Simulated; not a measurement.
**Sr2SbH: complex band structure**

Wanted: the relaxed cell of Sr2SbH, its band edges and its decay constants. It is built by putting Sb for N in the Sr2HN structure of space group R-3m, with the volume rescaled by atomic radii. The parent structure comes from the Materials Project.

Program: an electronic-structure code. Level of theory: PBE DFT, plane waves, PAW files, in the first sound run; inputs show where later runs differ. Results are calculated unless marked as measured.

Most raw output is cut from this account.

The structure was built from a prototype and need not be the compound's stable phase.

## Step 1: The structure

The structure is trigonal, space group R-3m (No. 166). Conventional cell: a = 4.057 Å, b = 4.057 Å, c = 20.114 Å, α = 90.00°, β = 90.00°, γ = 120.00°. Nearest to Sr lie 3 Sb at 2.75 Å. H has 6 Sr at 3.02 Å nearest. Sb has 6 Sr at 2.75 Å nearest. It derives from Sr2HN. Sb for N in the Sr2HN structure of space group R-3m. Farther neighbours are not listed.

Structure file:

```cif
data_structure
_symmetry_space_group_name_H-M 'P 1'
_symmetry_Int_Tables_number 1
_cell_length_a 7.1021
_cell_length_b 7.1021
_cell_length_c 7.1021
_cell_angle_alpha 33.192
_cell_angle_beta 33.192
_cell_angle_gamma 33.192
_cell_volume 95.57
loop_
_atom_site_label
_atom_site_type_symbol
_atom_site_fract_x
_atom_site_fract_y
_atom_site_fract_z
_atom_site_occupancy
Sr1 Sr 0.76126 0.76126 0.76126 1
Sr2 Sr 0.23874 0.23874 0.23874 1
H3 H 0.00000 0.00000 0.00000 1
Sb4 Sb 0.50000 0.50000 0.50000 1
```

## Step 2: Cell and atoms at rest

The substituted atoms don't fit the parent's cell, so cell and atoms relax together. A small smearing keeps the run stable in case the gap closes on the way.

The input, input.yaml:

```yaml
crystal:
  lattice:
    - [2.0285093703, 1.171160431, 6.7047086641]
    - [-2.0285093703, 1.171160431, 6.7047086641]
    - [0.0, -2.342320862, 6.7047086641]
  atoms:
    - { symbol: Sr, position: [0.76125588, 0.76125588, 0.76125588] }
    - { symbol: Sr, position: [0.23874412, 0.23874412, 0.23874412] }
    - { symbol: H, position: [0.0, 0.0, 0.0] }
    - { symbol: Sb, position: [0.5, 0.5, 0.5] }
kpoints:
  mp_grid: { grid: [6, 6, 6] }
scf:
  occupations: { method: gaussian, width: 0.03 }
hamiltonian:
  xc: pbe
output:
  forces: true
  stress: true
relax:
  f_tol: 0.02
  max_steps: 60
  cell: {}
```

The run is started by

```
$ dft run input.yaml --threads 2 --pin off --max-ram 4096MiB --backend cpu --events-out ev --progress --plain --runs-dir out
```

The job ended after 29 s (2 threads of Arm Neoverse V2, shared host; peak memory 0.41 GiB).

Step by step:

```tsv
step	energy less that of the first step (eV)	largest force component (eV/Å)	pressure (GPa)	volume (Å³)
1	0.0000	5.4213	28.34	95.57
2	-2.4749	1.8567	12.09	104.18
3	-3.2228	0.6886	4.76	115.91
4	-3.4669	0.2657	1.29	124.47
5	-3.5162	0.0620	0.04	125.88
6	-3.5277	0.0212	-0.09	123.59
7	-3.5309	0.0085	-0.07	122.03
8	-3.5312	0.0137	0.01	121.16
9*	-3.5635	0.0142	0.42	121.16
10	-3.5707	0.1091	0.35	120.69
11	-3.5750	0.0199	0.07	120.02
12	-3.5761	0.0089	0.04	118.90
13	-3.5764	0.0122	-0.02	118.66
14	-3.5765	0.0046	0.01	118.32
15*	-3.5766	0.0045	0.01	118.32
```

Relaxation steps marked * repeat the geometry before them on a plane-wave basis chosen anew for their cell, so energy and pressure can jump there.

The run keeps the 12 symmetry operations that it works with, so distortions that break them were not tested.

```tsv
cell as run	before	after	change
a (Å)	7.102	6.265	-11.8 %
b (Å)	7.102	6.265	-11.8 %
c (Å)	7.102	6.265	-11.8 %
α (°)	33.19	46.54	+40.2 %
β (°)	33.19	46.54	+40.2 %
γ (°)	33.19	46.54	+40.2 %
volume (Å³/atom)	23.89	29.58	+23.8 %
```

The atoms that moved most (Å, as changes of fractional coordinates times the final cell):

```tsv
atom	dx	dy	dz	length
Sr2	0.000	0.000	0.361	0.361
Sr1	0.000	0.000	-0.361	0.361
```

Final coordinates:

```xyz
4
Lattice="2.4751 1.4290 5.5754 -2.4751 1.4290 5.5754 0.0000 -2.8580 5.5754" Properties=species:S:1:pos:R:3 pbc="T T T"
Sr    0.0000    0.0000   12.3722
Sr    0.0000    0.0000    4.3540
H     0.0000    0.0000    0.0000
Sb    0.0000    0.0000    8.3631
```

Numbers from this step:

* free energy: -13591.3965 eV
* Fermi energy: 7.227 eV
* pressure: 0.01436 GPa

The largest force component on a free atom ends at 0.0045 eV/Å.

## Step 3: The bulk crystal and its band edges

The energy window and the wavevectors of the next steps follow from the band edges, so these are searched first, off the mesh as well.

The input, input.yaml:

```yaml
crystal:
  lattice:
    - [2.4750813002, 1.4289888549, 5.5753924654]
    - [-2.4750813002, 1.4289888549, 5.5753924654]
    - [0.0, -2.8579777098, 5.5753924654]
  atoms:
    - { symbol: Sr, position: [0.7396887381, 0.7396887381, 0.7396887381] }
    - { symbol: Sr, position: [0.2603112619, 0.2603112619, 0.2603112619] }
    - { symbol: H, position: [0.0, 0.0, 0.0] }
    - { symbol: Sb, position: [0.5, 0.5, 0.5] }
kpoints:
  mp_grid: { grid: [8, 8, 8] }
  band_path: { path: [VBM, CBM], npoints: 30 }
scf:
  occupations: { method: fixed }
hamiltonian:
  xc: pbe
output:
  eigenvalues: true
  write_potential: true
  write_density: true
  volumetric_format: npy
```

Wall time 7.6 s (2 threads); peak memory 0.44 GiB.

This step gave:

```yaml
free_energy: -13591.3966 eV
fermi_energy: 6.766 eV
gap_on_the_k_mesh: 0.9232 eV
gap_on_path: 0.9232 eV, by band count; negative where bands overlap
direct_gap_on_path: 1.766 eV
edge_places_on_path: 0, 0.8235 1/A along the path
```

The electronic bands at the labelled points (eV, zero at the Fermi level (highest filled level under fixed occupations); v1 is the highest filled band, c1 the lowest empty one):

```tsv
point	v4	v3	v2	v1	c1	c2	c3	c4
VBM	-3.76	-0.62	-0.62	0.00	2.03	2.23	2.23	3.06
halfway	-3.17	-1.54	-0.82	-0.77	1.69	1.98	2.44	3.57
CBM	-3.01	-1.30	-1.11	-0.84	0.92	1.98	2.62	3.30
```

The searched edges give 0.923 eV, as on the mesh.

## Step 4: Complex bands

This step: PBE DFT, plane waves, PAW files; complex bands by layer matching along the plane's normal.

The same crystal is laid in a cell whose first two vectors span the (001) plane (indices of the standard conventional cell, whose axes can be ordered otherwise than in the bulk input). At fixed energy and wavevector in the plane the solver finds all kz, real and complex. A few wavevectors are listed, (0, 0), (0, -0.5) and (0.5, 0) in units of the plane's reciprocal vectors; the slowest state needn't be among them.

The input, input.yaml:

```yaml
crystal:
  lattice:
    - [4.9501626, 0.0, 0.0]
    - [2.4750813, 4.286966565, 0.0]
    - [2.4750813, 1.428988855, 5.575392465]
  atoms:
    - { symbol: Sr, position: [0.2603112619, 0.2603112619, 0.2190662143] }
    - { symbol: Sr, position: [0.7396887381, 0.7396887381, 0.7809337857] }
    - { symbol: H, position: [0.0, 0.0, 0.0] }
    - { symbol: Sb, position: [0.5, 0.5, 0.5] }
kpoints:
  mp_grid: { grid: [6, 6, 6] }
scf:
  occupations: { method: fixed }
hamiltonian:
  xc: pbe
output:
  eigenvalues: true
  transmission:
    leads: [[0, 0]]
    kpoints: [[0.0, 0.0], [0.0, -0.5], [0.5, 0.0]]
    e_range: [-1.0, 1.92]
    de: 0.07
```

Elapsed: 30 s, on 2 threads; peak memory 0.51 GiB; 45 s of CPU time.

Numbers from this step:

* free energy: -13591.3965 eV
* gap on the k-mesh: 0.9231 eV
* level to which the leads are filled: 0.4615 eV from the Fermi level
* decay constant at the filling level, zone centre: 0.1854 Å⁻¹
* decay constant at the filling level, slowest listed point: 0.1569 Å⁻¹

K parallel (0, 0); values up to 1.5 1/Å, a degenerate pair printed once or twice; energies at which all values exceed this have no row. Table of Im kz of the slowest decaying states by energy, zero at the highest filled level on the SCF mesh:

```tsv
energy (eV)	decay 1 (Å⁻¹)	decay 2 (Å⁻¹)	decay 3 (Å⁻¹)	decay 4 (Å⁻¹)
-1.00	0.188	0.612	0.667	0.810
-0.79	0.595	0.644	0.782	-
-0.58	0.115	0.578	0.619	0.753
-0.37	0.251	0.562	0.591	0.722
-0.16	0.305	0.553	0.689	-
-0.02	0.326	0.537	0.666	1.49
0.05	0.0632	0.333	0.528	0.654
0.26	0.140	0.348	0.502	0.617
0.40	0.172	0.352	0.483	0.590
0.61	0.209	0.353	0.453	0.547
0.82	0.240	0.348	0.419	0.500
1.03	0.264	0.337	0.384	0.446
1.24	0.270	0.321	0.352	0.384
1.45	0.248	0.299	0.307	0.328
1.66	0.197	0.205	0.270	0.306
1.87	0.138	0.231	0.282	1.36
```

K parallel (0, -0.5); values up to 1.5 1/Å, a degenerate pair printed once or twice; energies at which all values exceed this have no row. The Im kz of the slowest decaying states by energy, zero at the highest filled level on the SCF mesh:

```tsv
energy (eV)	decay 1 (Å⁻¹)	decay 2 (Å⁻¹)	decay 3 (Å⁻¹)	decay 4 (Å⁻¹)
-1.00	0.110	0.251	0.255	0.351
-0.86	0.130	0.145	0.280	0.291
-0.72	0.166	0.295	0.313	0.975
-0.58	0.180	0.292	0.303	0.327
-0.44	0.188	0.306	0.336	0.382
-0.30	0.192	0.306	0.341	0.434
-0.16	0.193	0.302	0.343	0.470
-0.02	0.191	0.296	0.343	0.495
0.12	0.186	0.287	0.341	0.515
0.26	0.177	0.274	0.337	0.529
0.40	0.165	0.259	0.331	0.540
0.61	0.136	0.228	0.319	0.552
0.75	0.106	0.200	0.309	0.557
0.89	0.0486	0.161	0.298	0.561
1.03	0.0963	0.284	0.563	0.717
1.17	0.268	0.566	0.688	0.888
1.31	0.250	0.568	0.655	0.864
1.45	0.0727	0.228	0.578	0.612
1.59	0.112	0.201	0.576	0.813
1.73	0.131	0.166	0.555	0.786
1.87	0.114	0.142	0.532	0.756
```

K parallel (0.5, 0); values up to 1.5 1/Å, a degenerate pair printed once or twice; energies at which all values exceed this have no row. The Im kz of the slowest decaying states by energy, zero at the highest filled level on the SCF mesh:

```tsv
energy (eV)	decay 1 (Å⁻¹)	decay 2 (Å⁻¹)	decay 3 (Å⁻¹)	decay 4 (Å⁻¹)
-1.00	0.110	0.251	0.255	0.351
-0.79	0.157	0.288	0.303	0.983
-0.58	0.180	0.292	0.303	0.327
-0.37	0.191	0.306	0.339	0.411
-0.16	0.193	0.302	0.343	0.470
-0.02	0.191	0.296	0.343	0.495
0.05	0.189	0.292	0.342	0.506
0.26	0.177	0.274	0.337	0.529
0.40	0.165	0.259	0.331	0.540
0.61	0.136	0.228	0.319	0.552
0.82	0.0838	0.182	0.304	0.559
1.03	0.0963	0.284	0.563	0.717
1.24	0.260	0.567	0.672	0.876
1.45	0.0727	0.228	0.578	0.612
1.66	0.123	0.184	0.566	0.800
1.87	0.114	0.142	0.532	0.756
```

At the listed wavevectors the last open channel is at -0.02 eV and the next at +0.96 eV on the grid. At +0.47 eV, the grid energy nearest the filling level (the middle of the gap on the SCF mesh), the slowest state at the listed wavevectors decays with κ = 0.157 Å⁻¹, its amplitude falling by e over 6.4 Å. Through 1 nm of this crystal that state's transmission falls by exp(−2 × 0.157 Å⁻¹ × 10 Å) = 0.043.

## Step 5: Band edges at another level, cutoff 500 eV

This step: r2SCAN DFT, plane waves, PAW files.

The edges again with r2SCAN, at the same atoms. Against that run the cutoff is 500 eV against 420.

The input, input.yaml:

```yaml
crystal:
  lattice:
    - [2.4750813002, 1.4289888549, 5.5753924654]
    - [-2.4750813002, 1.4289888549, 5.5753924654]
    - [0.0, -2.8579777098, 5.5753924654]
  atoms:
    - { symbol: Sr, position: [0.7396887381, 0.7396887381, 0.7396887381] }
    - { symbol: Sr, position: [0.2603112619, 0.2603112619, 0.2603112619] }
    - { symbol: H, position: [0.0, 0.0, 0.0] }
    - { symbol: Sb, position: [0.5, 0.5, 0.5] }
kpoints:
  mp_grid: { grid: [8, 8, 8] }
  band_path: { path: [VBM, CBM], npoints: 30 }
scf:
  occupations: { method: fixed }
hamiltonian:
  xc: r2scan
output:
  eigenvalues: true
```

It took 15 s on 2 threads; peak memory 0.82 GiB; 30 s of CPU time.

This step gave:

- free energy: -13628.5979 eV
- Fermi energy: 6.608 eV
- gap on the k-mesh: 1.349 eV
- gap on path: 1.349 eV, by band count; negative where bands overlap
- direct gap on path: 2.170 eV

Electronic bands along the path, in eV, zero at the Fermi level (highest filled level under fixed occupations); v1 is the highest filled band, c1 the lowest empty one:

```tsv
point	v4	v3	v2	v1	c1	c2	c3	c4
VBM	-3.81	-0.59	-0.59	0.00	2.41	2.62	2.62	3.54
halfway	-3.22	-1.50	-0.80	-0.75	2.09	2.42	2.86	4.05
CBM	-3.07	-1.30	-1.10	-0.82	1.35	2.43	3.05	3.83
```

The searched edges give 1.35 eV, as on the mesh.

## Step 6: Complex bands at another level, cutoff 500 eV

This step: r2SCAN DFT, plane waves, PAW files; complex bands by layer matching along the plane's normal.

The complex bands at that level, over its own gap, at (0, 0) and (0, -0.5).

The input, input.yaml:

```yaml
crystal:
  lattice:
    - [4.9501626, 0.0, 0.0]
    - [2.4750813, 4.286966565, 0.0]
    - [2.4750813, 1.428988855, 5.575392465]
  atoms:
    - { symbol: Sr, position: [0.2603112619, 0.2603112619, 0.2190662143] }
    - { symbol: Sr, position: [0.7396887381, 0.7396887381, 0.7809337857] }
    - { symbol: H, position: [0.0, 0.0, 0.0] }
    - { symbol: Sb, position: [0.5, 0.5, 0.5] }
kpoints:
  mp_grid: { grid: [6, 6, 6] }
scf:
  occupations: { method: fixed }
hamiltonian:
  xc: r2scan
output:
  eigenvalues: true
  transmission:
    leads: [[0, 0]]
    kpoints: [[0.0, 0.0], [0.0, -0.5]]
    e_range: [-1.0, 2.35]
    de: 0.08
```

The job ended after 36 s (2 threads; peak memory 0.83 GiB; 57 s of CPU time).

Numbers from this step:

| Property | Result |
| --- | --- |
| level to which the leads are filled | 0.6745 eV from the Fermi level |
| decay constant at the filling level, zone centre | 0.2202 Å⁻¹ |
| decay constant at the filling level, slowest listed point | 0.1938 Å⁻¹ |

K parallel (0, 0); values up to 1.5 1/Å, a degenerate pair printed once or twice; energies at which all values exceed this have no row. Im kz of the slowest decaying states against energy, zero at the highest filled level on the SCF mesh:

```tsv
energy (eV)	decay 1 (Å⁻¹)	decay 2 (Å⁻¹)	decay 3 (Å⁻¹)	decay 4 (Å⁻¹)
-1.00	0.232	0.645	0.689	0.852
-0.84	0.633	0.673	0.832	-
-0.76	0.628	0.665	0.823	-
-0.60	0.617	0.647	0.802	-
-0.44	0.214	0.608	0.626	0.781
-0.36	0.252	0.608	0.611	0.771
-0.20	0.301	0.594	0.748	-
-0.12	0.318	0.586	0.737	-
-0.04	0.332	0.577	0.725	-
0.04	0.0571	0.343	0.569	0.713
0.20	0.125	0.358	0.552	0.689
0.28	0.147	0.364	0.543	0.676
0.44	0.181	0.371	0.524	0.650
0.60	0.208	0.374	0.505	0.622
0.68	0.220	0.375	0.495	0.607
0.84	0.241	0.373	0.474	0.577
1.00	0.259	0.368	0.451	0.545
1.08	0.267	0.365	0.440	0.527
1.24	0.280	0.357	0.417	0.491
1.40	0.285	0.346	0.396	0.451
1.48	0.283	0.339	0.386	0.430
1.64	0.272	0.325	0.369	0.382
1.72	0.263	0.316	0.356	0.361
1.88	0.237	0.295	0.297	0.345
2.04	0.203	0.214	0.273	0.330
2.12	0.157	0.182	0.259	0.322
2.28	0.124	0.227	0.306	1.35
```

(Part 1 of 2 ends here.)

[Logs are printed without paths, hosts, clocks, repeated set-up lines and the standing remarks that a program may print on its own settings, such as how far it seeks lower states.]

[Hosts, paths, dates, database ids (printed as entryN), source tags and the programs' standing remarks are cut or masked in the printed files.]
